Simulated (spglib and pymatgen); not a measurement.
The cell below is in an arbitrary setting: basis, origin, orientation and order of atoms are not standard.

```
CELL_PARAMETERS angstrom
     -4.02927     0.00000     4.02927
     -8.05854    -8.05854    -8.05854
      0.00000    -4.02927    -4.02927
ATOMIC_POSITIONS crystal
  O  0.69084 0.78858 0.07447
  O  0.17906 0.30036 0.53913
  O  0.20262 0.78858 0.07447
  O  0.69084 0.30036 0.05091
  O  0.17906 0.30036 0.05091
  O  0.20262 0.78858 0.58625
  Sn 0.69084 0.04447 0.56269
  Sr 0.69084 0.29447 0.56269
  Sr 0.69084 0.79447 0.56269
  Ti 0.69084 0.54447 0.56269
```

Determine the space group and list the independent atoms.

Cubic, point group m-3m, Pearson symbol cF40; the primitive cell holds 10 atoms. Sites, in one of the equivalent choices of origin:

Space group Fm-3m (No. 225); a = b = c = 8.059 Å, α = β = γ = 90.00°

| atom | site | symmetry | x | y | z |
|---|---|---|---|---|---|
| Sr | 8c | -43m | 0.2500 | 0.2500 | 0.2500 |
| Ti | 4b | m-3m | 0.5000 | 0.5000 | 0.5000 |
| Sn | 4a | m-3m | 0.0000 | 0.0000 | 0.0000 |
| O | 24e | 4m.m | 0.0000 | 0.0000 | 0.2559 |

The structure is the DFT-relaxed one (GGA, GGA+U or r2SCAN) of Materials Project entry mp-1519075. Analysis: spglib and pymatgen, 0.01 Å.
